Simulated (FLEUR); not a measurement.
# Magnetic state of 1 ML Fe on Pt(001), 2 substrate layers from several starts

Aim: find out whether 1 ML Fe on Pt(001), 2 substrate layers carries moments, and which collinear order costs least.

Method: PBE; all-electron FLAPW film, Dirac cores, scalar-relativistic bands, in FLEUR MaX-R8.1.

This is a report of a sequence of runs, with most program output left out.

## (1) Starting point

The cell holds 3 atoms: 2 Pt and 1 Fe. Its edges and angles: a = 2.773 Å, b = 2.773 Å, c = 17.738 Å, α = 90.0°, β = 90.0°, γ = 90.0°. Pseudomorphic film on a typed substrate lattice, hard-sphere layer spacings, unrelaxed. Vacuum lies along c.

## (2) Start 1: ferro +

The parallel start is the test of whether parallel moments hold.

inpgen writes inp.xml from crystal.txt; cutoffs, mixing, functional, smearing and local orbitals are then set in the file. The k list default-1 (kpts.xml, not shown) is a Γ-centred 10×10×1 mesh; where the ranks do not divide the number of points, some are split in two of half the weight.

inp.xml reads:

```
<?xml version="1.0" encoding="UTF-8" standalone="no"?>
<fleurInput fleurInputVersion="0.39">
   <comment>
      FePt2
   </comment>
   <calculationSetup>
      <cutoffs Kmax="3.6" Gmax="10.8" GmaxXC="10.8" numbands="0"/>
      <scfLoop itmax="120" minDistance="0.00002" maxIterBroyd="15" imix="Anderson" alpha="0.03" precondParam="0.0" spinf="2.0" sdNocoIR="T"/>
      <coreElectrons ctail="T" frcor="F" kcrel="0" coretail_lmax="0"/>
      <xcFunctional name="pbe" relativisticCorrections="F"/>
      <magnetism jspins="2"/>
      <soc l_soc="F" theta="0.0" phi="0.0" spav="F"/>
      <expertModes spex="0" secvar="F"/>
      <geometryOptimization l_f="F" forcealpha="1.0" forcemix="BFGS" epsdisp="0.00001" epsforce="0.00001"/>
      <ldaU l_linMix="F" mixParam="0.05" spinf="1.0"/>
   </calculationSetup>
   <cell>
      <bzIntegration valenceElectrons="48.0" mode="hist" fermiSmearingEnergy="0.00110248">
         <kPointListSelection listName="default-1"/>
         <xi:include xmlns:xi="http://www.w3.org/2001/XInclude" href="kpts.xml"> </xi:include>
      </bzIntegration>
      <xi:include xmlns:xi="http://www.w3.org/2001/XInclude" href="sym.xml"> </xi:include>
      <filmLattice scale="1.0" dVac="12.62" dTilda="15.12">
         <bravaisMatrixFilm>
            <row-1>    5.2404580976381219     0.0000000000000000</row-1>
            <row-2>    0.0000000000000000     5.2404580976381219</row-2>
         </bravaisMatrixFilm>
         <vacuumEnergyParameters vacuum="1" spinUp="-.25" spinDown="-.25"/>
         <vacuumEnergyParameters vacuum="2" spinUp="-.25" spinDown="-.25"/>
      </filmLattice>
   </cell>
   <atomSpecies>
      <species name="Platinum (Pt)" element="Pt" atomicNumber="78">
         <mtSphere radius="2.38" gridPoints="787" logIncrement="0.017"/>
         <atomicCutoffs lmax="8" lnonsphr="6"/>
         <electronConfig flipSpins="F">
            <coreConfig>(1s1/2) (2s1/2) (2p1/2) (2p3/2) (3s1/2) (3p1/2) (3p3/2) (4s1/2) (3d3/2) (3d5/2) (4p1/2) (4p3/2) (5s1/2) (4d3/2) (4d5/2) (4f5/2) (4f7/2)</coreConfig>
            <valenceConfig>(5p1/2) (5p3/2) (6s1/2) (5d3/2) (5d5/2)</valenceConfig>
            <stateOccupation state="(6s1/2)" spinUp="0.500000" spinDown="0.500000"/>
            <stateOccupation state="(5d3/2)" spinUp="1.800000" spinDown="1.800000"/>
            <stateOccupation state="(5d5/2)" spinUp="2.700000" spinDown="2.700000"/>
         </electronConfig>
         <energyParameters s="6" p="6" d="5" f="5"/>
         <lo type="SCLO" l="1" n="5" eDeriv="0"/>
      </species>
      <species name="Iron (Fe) 2.800" element="Fe" atomicNumber="26">
         <mtSphere radius="2.38" gridPoints="787" logIncrement="0.016"/>
         <atomicCutoffs lmax="8" lnonsphr="6"/>
         <electronConfig flipSpins="F">
            <coreConfig>(1s1/2) (2s1/2) (2p1/2) (2p3/2)</coreConfig>
            <valenceConfig>(3s1/2) (3p1/2) (3p3/2) (4s1/2) (3d3/2) (3d5/2)</valenceConfig>
            <stateOccupation state="(3d3/2)" spinUp="1.4" spinDown="1.0"/>
            <stateOccupation state="(3d5/2)" spinUp="3.0" spinDown="0.6"/>
         </electronConfig>
         <energyParameters s="4" p="4" d="3" f="4"/>
         <lo type="SCLO" l="0" n="3" eDeriv="0"/>
         <lo type="SCLO" l="1" n="3" eDeriv="0"/>
      </species>
   </atomSpecies>
   <atomGroups>
      <atomGroup species="Platinum (Pt)">
         <filmPos label="                   1">.0000000000 .0000000000 -3.5321940062</filmPos>
         <force calculate="T" relaxXYZ="TTT"/>
      </atomGroup>
      <atomGroup species="Platinum (Pt)">
         <filmPos label="                   2">1.000/2.000 1.000/2.000 .1733682635</filmPos>
         <force calculate="T" relaxXYZ="TTT"/>
      </atomGroup>
      <atomGroup species="Iron (Fe) 2.800">
         <filmPos label="                   3">.0000000000 .0000000000 3.5321940062</filmPos>
         <force calculate="T" relaxXYZ="TTT"/>
      </atomGroup>
   </atomGroups>
   <output dos="F" band="F" slice="F">
      <bandDOS minEnergy="-.5*Htr" maxEnergy="0.5*Htr" sigma="0.015" storeEVData="T"/>
      <plotting iplot="0" polar="F">
         <plot TwoD="T" vec1="  1.0  0.0  0.0" vec2="  0.0  1.0  0.0" vec3="  0.0  0.0  1.0" zero="  0.0  0.0 -0.5" file="plot"/>
      </plotting>
      <moessbauerParams electricFieldGradient="F" isomerShift="F" coreHyperfine="F" valenceHyperfine="F"/>
   </output>
</fleurInput>
```

crystal.txt reads:

```
FePt2
&input film=T cartesian=F /
2.77313100000  0.00000000000  0.00000000000
0.00000000000  2.77313100000  0.00000000000
0.00000000000  0.00000000000  1.00000000000
1.8897261246
1.0 1.0 1.0

3
78 0.00000000000  0.00000000000  -3.53219400619
78 0.50000000000  0.50000000000  0.17336826352
26 0.00000000000  0.00000000000  3.53219400619 : 2.800

&kpt div1=10 div2=10 div3=1 gamma=T /
```

The run is started by

```bash
$ OMP_NUM_THREADS=1 inpgen -f crystal.txt > inpgen.log  # inp.xml is then edited as shown
$ OMP_NUM_THREADS=1 mpirun -n 4 fleur_MPI > fleur.log
```

The job ended after 76 s (4 MPI ranks of Intel Xeon Platinum 8488C (Sapphire Rapids), shared host; peak memory 0.35 GiB).

Spin moment in the muffin-tin sphere by atom:

| atom | spin moment in the muffin-tin sphere (μB) |
| --- | --- |
| Pt1 | 0.05 |
| Pt2 | 0.32 |
| Fe3 | 3.11 |

This step gave:

- free energy: -1038554.9108 eV
- program's band gap on this mesh (in a metal only a level spacing): 0.009784 eV
- magnetization: 3.501 μB
- final state: ferromagnetic

After 50 cycles the largest moment stands at 3.11 μB.

## (3) Start 2: antiferro q=(1/2,1/2,0) +-

An opposed order shows whether neighbours prefer unlike signs.

This order needs a doubled cell of 6 atoms. The mesh is halved along the doubled vector, so that both cells sample the same points. The k list default-1 (kpts.xml, not shown) is a Γ-centred 5×10×1 mesh.

Changes to inp.xml since step 2:

```diff
@@ -17,3 +17,3 @@
    <cell>
-      <bzIntegration valenceElectrons="48.0" mode="hist" fermiSmearingEnergy="0.00110248">
+      <bzIntegration valenceElectrons="96.0" mode="hist" fermiSmearingEnergy="0.00110248">
          <kPointListSelection listName="default-1"/>
@@ -24,4 +24,4 @@
          <bravaisMatrixFilm>
-            <row-1>    5.2404580976381219     0.0000000000000000</row-1>
-            <row-2>    0.0000000000000000     5.2404580976381219</row-2>
+            <row-1>   10.4809161952762437     0.0000000000000000</row-1>
+            <row-2>    5.2404580976381219     5.2404580976381219</row-2>
          </bravaisMatrixFilm>
@@ -58,2 +58,15 @@
       </species>
+      <species name="Iron (Fe) -2.800" element="Fe" atomicNumber="26">
+         <mtSphere radius="2.38" gridPoints="787" logIncrement="0.016"/>
+         <atomicCutoffs lmax="8" lnonsphr="6"/>
+         <electronConfig flipSpins="F">
+            <coreConfig>(1s1/2) (2s1/2) (2p1/2) (2p3/2)</coreConfig>
+            <valenceConfig>(3s1/2) (3p1/2) (3p3/2) (4s1/2) (3d3/2) (3d5/2)</valenceConfig>
+            <stateOccupation state="(3d3/2)" spinUp="1.0" spinDown="1.4"/>
+            <stateOccupation state="(3d5/2)" spinUp="0.6" spinDown="3.0"/>
+         </electronConfig>
+         <energyParameters s="4" p="4" d="3" f="4"/>
+         <lo type="SCLO" l="0" n="3" eDeriv="0"/>
+         <lo type="SCLO" l="1" n="3" eDeriv="0"/>
+      </species>
    </atomSpecies>
@@ -65,3 +78,8 @@
       <atomGroup species="Platinum (Pt)">
-         <filmPos label="                   2">1.000/2.000 1.000/2.000 .1733682635</filmPos>
+         <filmPos label="                   2">1.000/2.000 .0000000000 -3.5321940062</filmPos>
+         <force calculate="T" relaxXYZ="TTT"/>
+      </atomGroup>
+      <atomGroup species="Platinum (Pt)">
+         <filmPos label="                   3">.0000000000 1.000/2.000 .1733682635</filmPos>
+         <filmPos label="                   4">1.000/2.000 1.000/2.000 .1733682635</filmPos>
          <force calculate="T" relaxXYZ="TTT"/>
@@ -69,3 +87,7 @@
       <atomGroup species="Iron (Fe) 2.800">
-         <filmPos label="                   3">.0000000000 .0000000000 3.5321940062</filmPos>
+         <filmPos label="                   5">.0000000000 .0000000000 3.5321940062</filmPos>
+         <force calculate="T" relaxXYZ="TTT"/>
+      </atomGroup>
+      <atomGroup species="Iron (Fe) -2.800">
+         <filmPos label="                   6">1.000/2.000 .0000000000 3.5321940062</filmPos>
          <force calculate="T" relaxXYZ="TTT"/>
```

crystal.txt reads:

```
FePt2
&input film=T cartesian=F /
5.54626200000  0.00000000000  0.00000000000
2.77313100000  2.77313100000  0.00000000000
0.00000000000  0.00000000000  1.00000000000
1.8897261246
1.0 1.0 1.0

6
78 0.00000000000  0.00000000000  -3.53219400619
78 0.50000000000  0.00000000000  -3.53219400619
78 0.00000000000  0.50000000000  0.17336826352
78 0.50000000000  0.50000000000  0.17336826352
26 0.00000000000  0.00000000000  3.53219400619 : 2.800
26 0.50000000000  0.00000000000  3.53219400619 : -2.800

&kpt div1=5 div2=10 div3=1 gamma=T /
```

Run time: 4.6 min. Hardware: 4 MPI ranks; peak memory 0.66 GiB.

Spin moment in the muffin-tin sphere by atom:

```
atom  spin moment in the muffin-tin sphere (μB)
 Pt1                                      -0.03
 Pt2                                       0.03
 Pt3                                       0.00
 Pt4                                       0.00
 Fe5                                       3.09
 Fe6                                      -3.09
```

Read from the output:

```
free energy                                                       : -2077109.8054 eV
program's band gap on this mesh (in a metal only a level spacing) : 4.84e-7 eV
magnetization                                                     : 0 μB
final state                                                       : antiferromagnetic
```

It lies 8.13 meV a seeded atom over the first start, and its largest moment is 3.09 μB against 3.11 μB.

## (4) Run 3 (antiferro q=(0,1/2,0) +-)

Another pattern of signs weighs the neighbour shells otherwise.

This order needs a doubled cell of 6 atoms. The mesh is halved along the doubled vector, so that both cells sample the same points. The k list default-1 (kpts.xml, not shown) is a Γ-centred 10×5×1 mesh.

Changes to inp.xml since step 3:

```diff
@@ -24,4 +24,4 @@
          <bravaisMatrixFilm>
-            <row-1>   10.4809161952762437     0.0000000000000000</row-1>
-            <row-2>    5.2404580976381219     5.2404580976381219</row-2>
+            <row-1>    5.2404580976381219     0.0000000000000000</row-1>
+            <row-2>    0.0000000000000000    10.4809161952762437</row-2>
          </bravaisMatrixFilm>
@@ -78,3 +78,3 @@
       <atomGroup species="Platinum (Pt)">
-         <filmPos label="                   2">1.000/2.000 .0000000000 -3.5321940062</filmPos>
+         <filmPos label="                   2">.0000000000 1.000/2.000 -3.5321940062</filmPos>
          <force calculate="T" relaxXYZ="TTT"/>
@@ -82,4 +82,4 @@
       <atomGroup species="Platinum (Pt)">
-         <filmPos label="                   3">.0000000000 1.000/2.000 .1733682635</filmPos>
-         <filmPos label="                   4">1.000/2.000 1.000/2.000 .1733682635</filmPos>
+         <filmPos label="                   3">1.000/2.000 1.000/4.000 .1733682635</filmPos>
+         <filmPos label="                   4">1.000/2.000 -1.000/4.000 .1733682635</filmPos>
          <force calculate="T" relaxXYZ="TTT"/>
@@ -91,3 +91,3 @@
       <atomGroup species="Iron (Fe) -2.800">
-         <filmPos label="                   6">1.000/2.000 .0000000000 3.5321940062</filmPos>
+         <filmPos label="                   6">.0000000000 1.000/2.000 3.5321940062</filmPos>
          <force calculate="T" relaxXYZ="TTT"/>
```

crystal.txt reads:

```
FePt2
&input film=T cartesian=F /
2.77313100000  0.00000000000  0.00000000000
0.00000000000  5.54626200000  0.00000000000
0.00000000000  0.00000000000  1.00000000000
1.8897261246
1.0 1.0 1.0

6
78 0.00000000000  0.00000000000  -3.53219400619
78 0.00000000000  0.50000000000  -3.53219400619
78 0.50000000000  0.25000000000  0.17336826352
78 0.50000000000  0.75000000000  0.17336826352
26 0.00000000000  0.00000000000  3.53219400619 : 2.800
26 0.00000000000  0.50000000000  3.53219400619 : -2.800

&kpt div1=10 div2=5 div3=1 gamma=T /
```

Elapsed: 4.8 min, on 4 MPI ranks; peak memory 0.67 GiB.

Spin moment in the muffin-tin sphere by atom:

```csv
atom,spin moment in the muffin-tin sphere (μB)
Pt1,-0.02
Pt2,0.02
Pt3,0.00
Pt4,0.00
Fe5,3.01
Fe6,-3.01
```

This step gave:

```
free energy                                                       : -2077109.7556 eV
program's band gap on this mesh (in a metal only a level spacing) : 0.01740 eV
magnetization                                                     : 0 μB
final state                                                       : antiferromagnetic
```

It lies 33.0 meV a seeded atom over the first start, and its largest moment is 3.01 μB against 3.11 μB.

## (5) Order 4, typed as no spin polarisation

Without spin polarisation no moment can form, so the difference from the other runs is what forming moments gains.

The k list default-1 (kpts.xml, not shown) is a Γ-centred 10×10×1 mesh.

Changes to inp.xml since step 4:

```diff
@@ -10,3 +10,3 @@
       <xcFunctional name="pbe" relativisticCorrections="F"/>
-      <magnetism jspins="2"/>
+      <magnetism jspins="1"/>
       <soc l_soc="F" theta="0.0" phi="0.0" spav="F"/>
@@ -17,3 +17,3 @@
    <cell>
-      <bzIntegration valenceElectrons="96.0" mode="hist" fermiSmearingEnergy="0.00110248">
+      <bzIntegration valenceElectrons="48.0" mode="hist" fermiSmearingEnergy="0.00110248">
          <kPointListSelection listName="default-1"/>
@@ -25,3 +25,3 @@
             <row-1>    5.2404580976381219     0.0000000000000000</row-1>
-            <row-2>    0.0000000000000000    10.4809161952762437</row-2>
+            <row-2>    0.0000000000000000     5.2404580976381219</row-2>
          </bravaisMatrixFilm>
@@ -45,3 +45,3 @@
       </species>
-      <species name="Iron (Fe) 2.800" element="Fe" atomicNumber="26">
+      <species name="Iron (Fe)" element="Fe" atomicNumber="26">
          <mtSphere radius="2.38" gridPoints="787" logIncrement="0.016"/>
@@ -51,17 +51,4 @@
             <valenceConfig>(3s1/2) (3p1/2) (3p3/2) (4s1/2) (3d3/2) (3d5/2)</valenceConfig>
-            <stateOccupation state="(3d3/2)" spinUp="1.4" spinDown="1.0"/>
-            <stateOccupation state="(3d5/2)" spinUp="3.0" spinDown="0.6"/>
-         </electronConfig>
-         <energyParameters s="4" p="4" d="3" f="4"/>
-         <lo type="SCLO" l="0" n="3" eDeriv="0"/>
-         <lo type="SCLO" l="1" n="3" eDeriv="0"/>
-      </species>
-      <species name="Iron (Fe) -2.800" element="Fe" atomicNumber="26">
-         <mtSphere radius="2.38" gridPoints="787" logIncrement="0.016"/>
-         <atomicCutoffs lmax="8" lnonsphr="6"/>
-         <electronConfig flipSpins="F">
-            <coreConfig>(1s1/2) (2s1/2) (2p1/2) (2p3/2)</coreConfig>
-            <valenceConfig>(3s1/2) (3p1/2) (3p3/2) (4s1/2) (3d3/2) (3d5/2)</valenceConfig>
-            <stateOccupation state="(3d3/2)" spinUp="1.0" spinDown="1.4"/>
-            <stateOccupation state="(3d5/2)" spinUp="0.6" spinDown="3.0"/>
+            <stateOccupation state="(3d3/2)" spinUp="1.200000" spinDown="1.200000"/>
+            <stateOccupation state="(3d5/2)" spinUp="1.800000" spinDown="1.800000"/>
          </electronConfig>
@@ -78,16 +65,7 @@
       <atomGroup species="Platinum (Pt)">
-         <filmPos label="                   2">.0000000000 1.000/2.000 -3.5321940062</filmPos>
+         <filmPos label="                   2">1.000/2.000 1.000/2.000 .1733682635</filmPos>
          <force calculate="T" relaxXYZ="TTT"/>
       </atomGroup>
-      <atomGroup species="Platinum (Pt)">
-         <filmPos label="                   3">1.000/2.000 1.000/4.000 .1733682635</filmPos>
-         <filmPos label="                   4">1.000/2.000 -1.000/4.000 .1733682635</filmPos>
-         <force calculate="T" relaxXYZ="TTT"/>
-      </atomGroup>
-      <atomGroup species="Iron (Fe) 2.800">
-         <filmPos label="                   5">.0000000000 .0000000000 3.5321940062</filmPos>
-         <force calculate="T" relaxXYZ="TTT"/>
-      </atomGroup>
-      <atomGroup species="Iron (Fe) -2.800">
-         <filmPos label="                   6">.0000000000 1.000/2.000 3.5321940062</filmPos>
+      <atomGroup species="Iron (Fe)">
+         <filmPos label="                   3">.0000000000 .0000000000 3.5321940062</filmPos>
          <force calculate="T" relaxXYZ="TTT"/>
```

crystal.txt reads:

```
FePt2
&input film=T cartesian=F /
2.77313100000  0.00000000000  0.00000000000
0.00000000000  2.77313100000  0.00000000000
0.00000000000  0.00000000000  1.00000000000
1.8897261246
1.0 1.0 1.0

3
78 0.00000000000  0.00000000000  -3.53219400619
78 0.50000000000  0.50000000000  0.17336826352
26 0.00000000000  0.00000000000  3.53219400619

&kpt div1=10 div2=10 div3=1 gamma=T /
```

It took 37 s on 4 MPI ranks; peak memory 0.29 GiB.

Read from the output:

```
free energy                                                       : -1038553.9712 eV
program's band gap on this mesh (in a metal only a level spacing) : 0 eV
final state                                                       : non-magnetic (no spin polarisation)
```

It lies 940 meV a seeded atom over the first start.

## (6) Another try

A slip in the input shows what the program catches and what it lets pass.

Changes to inp.xml since step 2:

```diff
@@ -7,3 +7,3 @@
       <cutoffs Kmax="3.6" Gmax="10.8" GmaxXC="10.8" numbands="0"/>
-      <scfLoop itmax="120" minDistance="0.00002" maxIterBroyd="15" imix="Anderson" alpha="0.03" precondParam="0.0" spinf="2.0" sdNocoIR="T"/>
+      <scfLoop itmax="2" minDistance="0.00002" maxIterBroyd="15" imix="Anderson" alpha="0.03" precondParam="0.0" spinf="2.0" sdNocoIR="T"/>
       <coreElectrons ctail="T" frcor="F" kcrel="0" coretail_lmax="0"/>
```

crystal.txt is that of step 2.

Wall time 5.4 s (4 MPI ranks); peak memory 0.31 GiB.

The run stopped without converging, so none of its numbers is a property of the system.

The fault in the input: too few SCF iterations.

The limit on cycles came before convergence; raising itmax mends this.

## (7) Energies of the orders

Free energies are divided by the number of seeded atoms, so that cells of unlike size compare. Wavevectors q in the names are fractions of the primitive cell's reciprocal vectors.

(Part 1 of 2 ends here.)

[Logs and program files are shortened in this print: banners, set-up blocks, solver, clock and traceback lines can be left out without a mark of their own.]

[Logs are printed without paths, hosts, clocks, repeated set-up lines and the standing remarks that a program may print on its own settings, such as how far it seeks lower states.]

[Hosts, paths, dates, database ids (printed as entryN), source tags and the programs' standing remarks are cut or masked in the printed files.]

[Where a cell is said to come from a database of computed structures, the database is the Materials Project.]
